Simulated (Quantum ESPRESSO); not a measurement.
# NdBPd3 with and without spin polarisation

Aim: the moments that NdBPd3 holds when they start parallel.

Method: PBE with U = 3.6 eV on Nd f (atomic projectors); plane waves with SSSP 1.3 efficiency PBE potentials, no spin-orbit coupling, in Quantum ESPRESSO 7.5.

### Step 1. Set-up

It takes space group Pm-3m (No. 221, cubic). Conventional cell: a = 4.187 Å, b = 4.187 Å, c = 4.187 Å, α = 90.00°, β = 90.00°, γ = 90.00°. Nearest to Nd lie 12 Pd at 2.96 Å and 8 B at 3.63 Å. Nearest to B lie 6 Pd at 2.09 Å and 8 Nd at 3.63 Å. Nearest to Pd lie 2 B at 2.09 Å and 8 Pd at 2.96 Å and 4 Nd at 2.96 Å. Farther neighbours are not listed.

As a file:

```cif
data_structure
_symmetry_space_group_name_H-M 'Pm-3m'
_symmetry_Int_Tables_number 221
_cell_length_a 4.1870
_cell_length_b 4.1870
_cell_length_c 4.1870
_cell_angle_alpha 90.000
_cell_angle_beta 90.000
_cell_angle_gamma 90.000
_cell_volume 73.40
loop_
_atom_site_label
_atom_site_type_symbol
_atom_site_symmetry_multiplicity
_atom_site_Wyckoff_symbol
_atom_site_fract_x
_atom_site_fract_y
_atom_site_fract_z
_atom_site_occupancy
Nd1 Nd 1 a 0.00000 0.00000 0.00000 1
B1 B 1 b 0.50000 0.50000 0.50000 1
Pd1 Pd 3 c 0.00000 0.50000 0.50000 1
```

The cell comes from the Crystallography Open Database.

### Step 2. Run 1 (ferro +)

The signs are those of the starting moments on the seeded atoms, the atoms that are given a moment.

Input file pw.in:

```
&CONTROL
  calculation = 'scf'
  prefix = 'pwscf'
  outdir = './tmp'
  pseudo_dir = './pseudo'
  disk_io = 'nowf'
/
&SYSTEM
  ibrav = 0
  nat = 5
  ntyp = 3
  ecutwfc = 60
  ecutrho = 400
  nbnd = 48
  occupations = 'smearing'
  smearing = 'fd'
  degauss = 0.00734986
  nspin = 2
  starting_magnetization(1) = 0.2143
  starting_magnetization(2) = 0
  starting_magnetization(3) = 0
/
&ELECTRONS
  conv_thr = 1d-08
  electron_maxstep = 150
  mixing_beta = 0.3
/
ATOMIC_SPECIES
Nd    144.2420 Nd.paw.z_14.atompaw.wentzcovitch.v1.2.upf
B      10.8100 b_pbe_v1.4.uspp.F.UPF
Pd    106.4200 Pd_ONCV_PBE-1.0.oncvpsp.upf
CELL_PARAMETERS bohr
   7.9122832838    0.0000000000    0.0000000000
   0.0000000000    7.9122832838    0.0000000000
   0.0000000000    0.0000000000    7.9122832838
ATOMIC_POSITIONS crystal
Nd      0.0000000000    0.0000000000    0.0000000000
B       0.5000000000    0.5000000000    0.5000000000
Pd      0.0000000000    0.5000000000    0.5000000000
Pd      0.5000000000    0.0000000000    0.5000000000
Pd      0.5000000000    0.5000000000    0.0000000000
K_POINTS automatic
8 8 8 0 0 0
HUBBARD {atomic}
U Nd-4f 3.6000
```

Started as:

```
OMP_NUM_THREADS=1 mpirun -n 4 pw.x -nk 4 -in pw.in > pw.out
```

What it wrote:

```text
Program PWSCF v.7.5 starts

     file Nd.paw.z_14.atompaw.wentzcovitch.v1.2.upf: wavefunction(s)  6S 0P 5D 0D 0F renormalized
     Message from routine setup:
     using ibrav=0 with symmetry is DISCOURAGED, use correct ibrav instead

     K-points division:     npool     =       4
     Subspace diagonalization in iterative solution of the eigenvalue problem:

     G-vector sticks info
     --------------------
     sticks:   dense  smooth     PW     G-vecs:    dense   smooth      PW
     Sum        2001    1201    349                67043    31103    4945

     Using Slab Decomposition

     bravais-lattice index     =            0
     lattice parameter (alat)  =       7.9123  a.u.
     unit-cell volume          =     495.3424 (a.u.)^3
     number of atoms/cell      =            5
     number of atomic types    =            3
     number of electrons       =        71.00
     number of Kohn-Sham states=           48
     kinetic-energy cutoff     =      60.0000  Ry
     charge density cutoff     =     400.0000  Ry
     scf convergence threshold =      1.0E-08
     mixing beta               =       0.3000
     number of iterations used =            8  plain     mixing
     Exchange-correlation= PBE
                           (   1   4   3   4   0   0   0)
     Hubbard projectors: atomic
     Hubbard parameters of DFT+U (Dudarev formulation) in eV:
     U(Nd-4f) =  3.6000

     Internal variables: lda_plus_u =T, lda_plus_u_kind = 0

     Internal variables: orbital_resolved =F, hub_pot_fix =F, apply_U = F

     celldm(1)=   7.912283  celldm(2)=   0.000000  celldm(3)=   0.000000
     celldm(4)=   0.000000  celldm(5)=   0.000000  celldm(6)=   0.000000

     crystal axes: (cart. coord. in units of alat)
               a(1) = (   1.000000   0.000000   0.000000 )
               a(2) = (   0.000000   1.000000   0.000000 )
               a(3) = (   0.000000   0.000000   1.000000 )

     reciprocal axes: (cart. coord. in units 2 pi/alat)
               b(1) = (  1.000000  0.000000  0.000000 )
               b(2) = (  0.000000  1.000000  0.000000 )
               b(3) = (  0.000000  0.000000  1.000000 )

     PseudoPot. # 1 for Nd read from file:
     Nd.paw.z_14.atompaw.wentzcovitch.v1.2.upf
     Pseudo is Projector augmented-wave + core cor, Zval = 14.0
     Generated using ATOMPAW code
     Shape of augmentation charge: BESSEL
     Using radial grid of 1105 points,  8 beta functions with:
                l(1) =   0
                l(2) =   0
                l(3) =   1
                l(4) =   1
                l(5) =   2
                l(6) =   2
                l(7) =   3
                l(8) =   3
     Q(r) pseudized with 0 coefficients

     PseudoPot. # 2 for B  read from file:
     b_pbe_v1.4.uspp.F.UPF
     Pseudo is Ultrasoft + core correction, Zval =  3.0
     Generated by new atomic code, or converted to UPF format
     Using radial grid of  781 points,  4 beta functions with:
                l(1) =   0
                l(2) =   0
                l(3) =   1
                l(4) =   1
     Q(r) pseudized with  8 coefficients,  rinner =    1.100   1.100   1.100

     PseudoPot. # 3 for Pd read from file:
     Pd_ONCV_PBE-1.0.oncvpsp.upf
     Pseudo is Norm-conserving, Zval = 18.0
     Generated using ONCVPSP code by D. R. Hamann
     Using radial grid of 1410 points,  6 beta functions with:
                l(1) =   0
                l(2) =   0
                l(3) =   1
                l(4) =   1
                l(5) =   2
                l(6) =   2

     atomic species   valence    mass     pseudopotential
     Nd               14.00   144.24200     Nd( 1.00)
     B                 3.00    10.81000     B ( 1.00)
     Pd               18.00   106.42000     Pd( 1.00)

     Starting magnetic structure
     atomic species   magnetization
     Nd              0.214
     B               0.000
     Pd              0.000

     48 Sym. Ops., with inversion, found

   Cartesian axes

     site n.     atom                  positions (alat units)
         1        Nd     tau(   1) = (   0.0000000   0.0000000   0.0000000  )
         2        B      tau(   2) = (   0.5000000   0.5000000   0.5000000  )
         3        Pd     tau(   3) = (   0.0000000   0.5000000   0.5000000  )
         4        Pd     tau(   4) = (   0.5000000   0.0000000   0.5000000  )
         5        Pd     tau(   5) = (   0.5000000   0.5000000   0.0000000  )

     number of k points=    35  Fermi-Dirac smearing, width (Ry)=  0.0073
                       cart. coord. in units 2pi/alat
        k(    1) = (   0.0000000   0.0000000   0.0000000), wk =   0.0019531
        k(    2) = (   0.0000000   0.0000000   0.1250000), wk =   0.0117188
        k(    3) = (   0.0000000   0.0000000   0.2500000), wk =   0.0117188
        k(    4) = (   0.0000000   0.0000000   0.3750000), wk =   0.0117188
        k(    5) = (   0.0000000   0.0000000  -0.5000000), wk =   0.0058594
        [... 30 further k-points ...]

     Dense  grid:    67043 G-vectors     FFT dimensions: (  54,  54,  54)

     Smooth grid:    31103 G-vectors     FFT dimensions: (  40,  40,  40)

     Generating pointlists ...
     new r_m :   0.2917 (alat units)  2.3079 (a.u.) for type    1
     new r_m :   0.2063 (alat units)  1.6319 (a.u.) for type    2
     new r_m :   0.2063 (alat units)  1.6319 (a.u.) for type    3

     Initial potential from superposition of free atoms

     starting charge      70.9925, renormalised to      71.0000

     STARTING HUBBARD OCCUPATIONS:

     =================== HUBBARD OCCUPATIONS ===================
     ------------------------ ATOM    1 ------------------------
     Tr[ns(  1)] (up, down, total) =   3.00000  0.00000  3.00000
     Atomic magnetic moment for atom   1 =   3.00000
     [... lines left out ...]
     Number of occupied Hubbard levels =    3.0000

     Atomic wfc used for Hubbard projectors are NOT orthogonalized

     Starting wfcs are   66 randomized atomic wfcs
     Checking if some PAW data can be deallocated...

     Self-consistent Calculation

     iteration #  1     ecut=    60.00 Ry     beta= 0.30
     Davidson diagonalization with overlap
     ethr =  1.00E-02,  avg # of iterations =  2.3

     =================== HUBBARD OCCUPATIONS ===================
     ------------------------ ATOM    1 ------------------------
     Tr[ns(  1)] (up, down, total) =   1.40804  0.06966  1.47771
     Atomic magnetic moment for atom   1 =   1.33838
     [... lines left out ...]
     Number of occupied Hubbard levels =    1.4777

     total energy              =   -1301.70976659 Ry
     estimated scf accuracy    <       3.12894342 Ry

     total magnetization       =     1.37 Bohr mag/cell
     absolute magnetization    =     1.66 Bohr mag/cell

     iteration #  2     ecut=    60.00 Ry     beta= 0.30
     Davidson diagonalization with overlap
     ethr =  4.41E-03,  avg # of iterations =  2.5

     total energy              =   -1299.39949687 Ry
     estimated scf accuracy    <     106.87006314 Ry

     total magnetization       =     0.46 Bohr mag/cell
     absolute magnetization    =     0.52 Bohr mag/cell

     iteration #  3     ecut=    60.00 Ry     beta= 0.30
     Davidson diagonalization with overlap
     ethr =  4.41E-03,  avg # of iterations =  2.0

     total energy              =   -1303.21619666 Ry
     estimated scf accuracy    <       0.40663824 Ry

     total magnetization       =     2.53 Bohr mag/cell
     absolute magnetization    =     2.67 Bohr mag/cell

     [... further iterations left out ...]

     iteration # 36     ecut=    60.00 Ry     beta= 0.30
     Davidson diagonalization with overlap
     ethr =  8.93E-08,  avg # of iterations =  1.8

     total energy              =   -1303.50655371 Ry
     estimated scf accuracy    <       0.00000066 Ry

     total magnetization       =     3.14 Bohr mag/cell
     absolute magnetization    =     3.18 Bohr mag/cell

     iteration # 37     ecut=    60.00 Ry     beta= 0.30
     Davidson diagonalization with overlap
     ethr =  9.37E-10,  avg # of iterations =  2.8

     total energy              =   -1303.50655360 Ry
     estimated scf accuracy    <       0.00000208 Ry

     total magnetization       =     3.14 Bohr mag/cell
     absolute magnetization    =     3.18 Bohr mag/cell

     iteration # 38     ecut=    60.00 Ry     beta= 0.30
     Davidson diagonalization with overlap
     ethr =  9.37E-10,  avg # of iterations =  1.5

     total energy              =   -1303.50655350 Ry
     estimated scf accuracy    <       0.00000063 Ry

     total magnetization       =     3.14 Bohr mag/cell
     absolute magnetization    =     3.18 Bohr mag/cell

     iteration # 39     ecut=    60.00 Ry     beta= 0.30
     Davidson diagonalization with overlap
     ethr =  8.94E-10,  avg # of iterations =  2.1

     Magnetic moment per site  (integrated on atomic sphere of radius R)
     atom   1 (R=0.292)  charge= 11.3317  magn=  3.0164
     atom   2 (R=0.206)  charge=  2.0812  magn= -0.0022
     atom   3 (R=0.206)  charge= 14.3753  magn=  0.0011
     atom   4 (R=0.206)  charge= 14.3753  magn=  0.0011
     atom   5 (R=0.206)  charge= 14.3753  magn=  0.0011

     End of self-consistent calculation

     =================== HUBBARD OCCUPATIONS ===================
     ------------------------ ATOM    1 ------------------------
     Tr[ns(  1)] (up, down, total) =   3.10135  0.09466  3.19600
     Atomic magnetic moment for atom   1 =   3.00669
     [... lines left out ...]
     Number of occupied Hubbard levels =    3.1960

     [... lines left out ...]
     the Fermi energy is    19.9258 ev

!    total energy              =   -1303.50655359 Ry
     estimated scf accuracy    <          1.3E-09 Ry
     smearing contrib. (-TS)   =      -0.00976235 Ry
     internal energy E=F+TS    =   -1303.49679124 Ry

     The total energy is F=E-TS. E is the sum of the following terms:
     one-electron contribution =    -283.54263266 Ry
     hartree contribution      =     190.72705401 Ry
     xc contribution           =     -91.99873080 Ry
     ewald contribution        =    -688.94629263 Ry
     Hubbard energy            =       0.02684966 Ry
     one-center paw contrib.   =    -429.76303883 Ry

     total magnetization       =     3.14 Bohr mag/cell
     absolute magnetization    =     3.18 Bohr mag/cell

     convergence has been achieved in  39 iterations

=------------------------------------------------------------------------------=
   JOB DONE.
=------------------------------------------------------------------------------=
```

Wall time 4.5 min (4 MPI ranks of Arm Neoverse V1, shared host); peak memory 1.2 GiB; 18 min of CPU time.

Spin moment in the atom's sphere by atom:

| atom | spin moment in the atom's sphere (μB) |
| --- | --- |
| Nd1 | 3.02 |
| B2 | 0.00 |
| Pd3 | 0.00 |
| Pd4 | 0.00 |
| Pd5 | 0.00 |

Numbers from this step:

- smearing term TS: 0.1328 eV
- magnetization: 3.142 μB
- absolute magnetization: 3.18 μB
- final state: ferromagnetic

### Step 3. Run 2, typed as no spin polarisation

pw.in, as its differences from that of step 2:

```diff
@@ -13,3 +13,3 @@
   ecutrho = 400
-  nbnd = 48
+  nbnd = 46
   occupations = 'smearing'
@@ -17,6 +17,2 @@
   degauss = 0.00734986
-  nspin = 2
-  starting_magnetization(1) = 0.2143
-  starting_magnetization(2) = 0
-  starting_magnetization(3) = 0
 /
```

What it wrote:

```text
[banner, memory and clock lines left out]
Program PWSCF v.7.5 starts

     file Nd.paw.z_14.atompaw.wentzcovitch.v1.2.upf: wavefunction(s)  6S 0P 5D 0D 0F renormalized
     Message from routine setup:
     using ibrav=0 with symmetry is DISCOURAGED, use correct ibrav instead

     bravais-lattice index     =            0
     lattice parameter (alat)  =       7.9123  a.u.
     unit-cell volume          =     495.3424 (a.u.)^3
     number of atoms/cell      =            5
     number of atomic types    =            3
     number of electrons       =        71.00
     number of Kohn-Sham states=           46
     kinetic-energy cutoff     =      60.0000  Ry
     charge density cutoff     =     400.0000  Ry
     scf convergence threshold =      1.0E-08
     mixing beta               =       0.3000
     number of iterations used =            8  plain     mixing
     Exchange-correlation= PBE
                           (   1   4   3   4   0   0   0)
     Hubbard projectors: atomic
     Hubbard parameters of DFT+U (Dudarev formulation) in eV:
     U(Nd-4f) =  3.6000

     Internal variables: lda_plus_u =T, lda_plus_u_kind = 0

     Internal variables: orbital_resolved =F, hub_pot_fix =F, apply_U = F

     celldm(1)=   7.912283  celldm(2)=   0.000000  celldm(3)=   0.000000
     celldm(4)=   0.000000  celldm(5)=   0.000000  celldm(6)=   0.000000

     crystal axes: (cart. coord. in units of alat)
               a(1) = (   1.000000   0.000000   0.000000 )
               a(2) = (   0.000000   1.000000   0.000000 )
               a(3) = (   0.000000   0.000000   1.000000 )

     reciprocal axes: (cart. coord. in units 2 pi/alat)
               b(1) = (  1.000000  0.000000  0.000000 )
               b(2) = (  0.000000  1.000000  0.000000 )
               b(3) = (  0.000000  0.000000  1.000000 )

     PseudoPot. # 1 for Nd read from file:
     Nd.paw.z_14.atompaw.wentzcovitch.v1.2.upf
     Pseudo is Projector augmented-wave + core cor, Zval = 14.0

     PseudoPot. # 2 for B  read from file:
     b_pbe_v1.4.uspp.F.UPF
     Pseudo is Ultrasoft + core correction, Zval =  3.0

     PseudoPot. # 3 for Pd read from file:
     Pd_ONCV_PBE-1.0.oncvpsp.upf
     Pseudo is Norm-conserving, Zval = 18.0

     atomic species   valence    mass     pseudopotential
     Nd               14.00   144.24200     Nd( 1.00)
     B                 3.00    10.81000     B ( 1.00)
     Pd               18.00   106.42000     Pd( 1.00)

     48 Sym. Ops., with inversion, found

   Cartesian axes

     site n.     atom                  positions (alat units)
         1        Nd     tau(   1) = (   0.0000000   0.0000000   0.0000000  )
         2        B      tau(   2) = (   0.5000000   0.5000000   0.5000000  )
         3        Pd     tau(   3) = (   0.0000000   0.5000000   0.5000000  )
         4        Pd     tau(   4) = (   0.5000000   0.0000000   0.5000000  )
         5        Pd     tau(   5) = (   0.5000000   0.5000000   0.0000000  )

     number of k points=    35  Fermi-Dirac smearing, width (Ry)=  0.0073
                       cart. coord. in units 2pi/alat
        k(    1) = (   0.0000000   0.0000000   0.0000000), wk =   0.0039062
        k(    2) = (   0.0000000   0.0000000   0.1250000), wk =   0.0234375
        k(    3) = (   0.0000000   0.0000000   0.2500000), wk =   0.0234375
        k(    4) = (   0.0000000   0.0000000   0.3750000), wk =   0.0234375
        k(    5) = (   0.0000000   0.0000000  -0.5000000), wk =   0.0117188
        [... 30 further k-points ...]

     Dense  grid:    67043 G-vectors     FFT dimensions: (  54,  54,  54)

     Smooth grid:    31103 G-vectors     FFT dimensions: (  40,  40,  40)

     Initial potential from superposition of free atoms

     starting charge      70.9925, renormalised to      71.0000

     STARTING HUBBARD OCCUPATIONS:

     =================== HUBBARD OCCUPATIONS ===================
     ------------------------ ATOM    1 ------------------------
     Tr[ns(  1)] =   3.00000
     [... lines left out ...]
     Number of occupied Hubbard levels =    3.0000

     Atomic wfc used for Hubbard projectors are NOT orthogonalized

     Starting wfcs are   66 randomized atomic wfcs
     Checking if some PAW data can be deallocated...

     Self-consistent Calculation

     iteration #  1     ecut=    60.00 Ry     beta= 0.30
     Davidson diagonalization with overlap
     ethr =  1.00E-02,  avg # of iterations =  2.3

     =================== HUBBARD OCCUPATIONS ===================
     ------------------------ ATOM    1 ------------------------
     Tr[ns(  1)] =   0.42043
     [... lines left out ...]
     Number of occupied Hubbard levels =    0.4204

     total energy              =   -1300.05292561 Ry
     estimated scf accuracy    <       6.17457510 Ry

     iteration #  2     ecut=    60.00 Ry     beta= 0.30
     Davidson diagonalization with overlap
     ethr =  8.70E-03,  avg # of iterations =  2.5

     total energy              =   -1299.52043697 Ry
     estimated scf accuracy    <     133.11584144 Ry

     [... further iterations left out ...]

     iteration # 24     ecut=    60.00 Ry     beta= 0.30
     Davidson diagonalization with overlap
     ethr =  1.70E-11,  avg # of iterations =  5.3

     total energy              =   -1303.10796425 Ry
     estimated scf accuracy    <       0.00000002 Ry

     iteration # 25     ecut=    60.00 Ry     beta= 0.30
     Davidson diagonalization with overlap
     ethr =  1.70E-11,  avg # of iterations =  2.0

     End of self-consistent calculation

     =================== HUBBARD OCCUPATIONS ===================
     ------------------------ ATOM    1 ------------------------
     Tr[ns(  1)] =   3.31289
     [... lines left out ...]
     Number of occupied Hubbard levels =    3.3129
     [... lines left out ...]
     the Fermi energy is    19.9000 ev

!    total energy              =   -1303.10796425 Ry
     estimated scf accuracy    <          7.2E-09 Ry
     smearing contrib. (-TS)   =      -0.04784302 Ry
     internal energy E=F+TS    =   -1303.06012123 Ry

     The total energy is F=E-TS. E is the sum of the following terms:
     one-electron contribution =    -283.43808098 Ry
     hartree contribution      =     190.59691436 Ry
     xc contribution           =     -91.66342228 Ry
     ewald contribution        =    -688.94629263 Ry
     Hubbard energy            =       0.31720970 Ry
     one-center paw contrib.   =    -429.92644939 Ry

     convergence has been achieved in  25 iterations
```

It took 88 s on 4 MPI ranks; peak memory 1.1 GiB.

Numbers from this step:

* smearing term TS: 0.6509 eV
* final state: non-magnetic (no spin polarisation)

### Step 4. Ranking

An order is kept where moments of 0.15 μB or more survive with the typed signs; meshes match where a doubled cell samples the same k points as the first cell.

Orders:

| start | final state | typed order kept | energy over the lowest (meV a seeded atom) | largest site moment (μB) | net moment (μB a cell of the first run) | mesh matched | CPU time (s) |
| --- | --- | --- | --- | --- | --- | --- | --- |
| ferro + | ferromagnetic | yes | 0 | 3.016 | 3.142 | yes | 1081 |
| no spin polarisation | non-magnetic | - | 5423 | 0 | 0 | yes | 353 |

### Step 5. Occupations of the corrected shells in the lowest state

Occupations of the Hubbard shells:

| block | type | shell | spin | electrons | occupation numbers |
| --- | --- | --- | --- | --- | --- |
| 1 | Nd | 4f | up | 3.101 | 0.012 0.032 0.032 0.032 0.998 0.998 0.998 |
| 1 | Nd | 4f | down | 0.0947 | 0.010 0.014 0.014 0.014 0.015 0.015 0.015 |

### Step 6. What came out

| Item | Value |
| --- | --- |
| state found | ferromagnetic (from ferro +) |
| largest site moment | 3.02 μB |
| state without moments (under the same U) | 5423 meV a seeded atom higher |

What this shows: Under a U the spinless run pays the Hubbard penalty of a partly filled shell, so its energy overstates what forming the moments gains. No opposed start was run, so this says nothing of the order that the crystal takes. Open 4f shells have many stationary orbital fillings, so the state need not be the lowest, and spin-only moments miss the orbital part. Energies are free energies at an electronic temperature of 1160 K, which lowers moments and differences where the moments are itinerant.

[Logs and program files are shortened in this print: banners, set-up blocks, solver, clock and traceback lines can be left out without a mark of their own.]

[Logs are printed without paths, hosts, clocks, repeated set-up lines and the standing remarks that a program may print on its own settings, such as how far it seeks lower states.]

[Hosts, paths, dates, database ids (printed as entryN), source tags and the programs' standing remarks are cut or masked in the printed files.]

[Where a cell is said to come from a database of computed structures, the database is the Materials Project.]
